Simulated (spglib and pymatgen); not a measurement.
This cell was written in a non-standard basis with a shifted origin.

```
Sc5Si7Pt9
1.0
    0.00000     0.00000     3.89899
   -4.98544    -8.63504     3.89899
    9.97089     0.00000     0.00000
Pt Sc Si
9 5 7
Direct
  0.38696   0.79290   0.55119
  0.46016   0.21970   0.86929
  0.34866   0.83120   0.14379
  0.79436   0.38550   0.10549
  0.86056   0.31930   0.35059
  0.07566   0.10420   0.61739
  0.59376   0.58610   0.83249
  0.95736   0.72250   0.71699
  0.61246   0.06740   0.21419
  0.34333   0.33653   0.60015
  0.77976   0.90010   0.39219
  0.13536   0.54450   0.37169
  0.17666   0.00320   0.93349
  0.11486   0.56500   0.03659
  0.51000   0.66987   0.26682
  0.86606   0.81380   0.98409
  0.43666   0.24320   0.12289
  0.72726   0.95260   0.69349
  0.82546   0.35440   0.83939
  0.08256   0.09730   0.37879
  0.62196   0.55790   0.58229
```

Question: Reduce this cell to its standard setting and name the space group.

Answer: Hexagonal, point group -6, Pearson symbol hP21; the primitive cell holds 21 atoms. Sites, in one of the equivalent choices of origin:

Space group P-6 (No. 174); a = b = 9.9709 Å, c = 3.8990 Å, α = β = 90.00°, γ = 120.00°

| atom | site | symmetry | x | y | z |
|---|---|---|---|---|---|
| Sc | 1a | -6.. | 0.0000 | 0.0000 | 0.0000 |
| Sc | 1d | -6.. | 0.3333 | 0.6667 | 0.5000 |
| Sc | 3k | m.. | 0.5618 | 0.1031 | 0.5000 |
| Si | 3k | m.. | 0.2400 | 0.1894 | 0.5000 |
| Si | 3j | m.. | 0.0941 | 0.4453 | 0.0000 |
| Si | 1e | -6.. | 0.6667 | 0.3333 | 0.0000 |
| Pt | 3k | m.. | 0.0642 | 0.2807 | 0.5000 |
| Pt | 3j | m.. | 0.3161 | 0.4171 | 0.0000 |
| Pt | 3j | m.. | 0.3823 | 0.1720 | 0.0000 |

Coordinates from mp-13573 of the Materials Project (computed, not measured). Worked out with spglib and pymatgen to 0.01 Å.
